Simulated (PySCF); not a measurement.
dichlorodifluoromethane (CCl2F2), singlet, at a GFN2-xTB geometry. Base run: PySCF with CAMB3LYP/pcseg-1.

PySCF was given this input:
```python
from pyscf import gto, scf, dft

mol = gto.Mole()
mol.atom = '''
    F    -0.07568153   -1.18441871   -1.00793111
    C    -0.02772612   -0.33888056    0.01794289
    F    -0.10865886   -1.06866927    1.12722657
    Cl   -1.40522901    0.77404077   -0.06366532
    Cl    1.51260667    0.53837542   -0.00582389
'''
mol.basis = 'pcseg-1'
mol.verbose = 4
mol.build()

mf = dft.RKS(mol)
mf.xc = 'camb3lyp'
mf.kernel()
```

The base run was repeated with changes; each row names its change, and settings that it needs were set with it.

```
change                                           ΔE vs base (mEh)  fitting functions  dipole (D)
-----------------------------------------------  ----------------  -----------------  ----------
base                                                        0.000                  -        0.47
auxbasis = default (with mf = mf.density_fit())            -0.148                723        0.47
auxbasis = cc-pvtz-jkfit                                   -0.048                479        0.47
only_dfj = on; auxbasis = def2-universal-jfit          (withheld)                249        0.47
auxbasis = def2-tzvp-ri                                (withheld)         (withheld)        0.47
auxbasis = def2-svp-ri                                    -1270.7                268        0.51
auxbasis = cc-pvdz-jkfit                                   -0.133                434        0.47
auxbasis = def2-universal-jfit                         (withheld)                249  (withheld)
auxbasis = def2-universal-jkfit                            -0.065                485        0.47
auxbasis = even-tempered beta=2.0                          -0.148                723        0.47
```

Task: What belongs in the gaps?

Result: 
- only_dfj = on; auxbasis = def2-universal-jfit, ΔE vs base (mEh): -0.253
- auxbasis = def2-tzvp-ri, ΔE vs base (mEh): -48.947
- auxbasis = def2-tzvp-ri, fitting functions: 454
- auxbasis = def2-universal-jfit, ΔE vs base (mEh): 781.9
- auxbasis = def2-universal-jfit, dipole (D): 0.48

A fitting set is made for a task (jfit for Coulomb, jkfit for Coulomb and exchange, ri for correlation) and for a family of orbital bases.
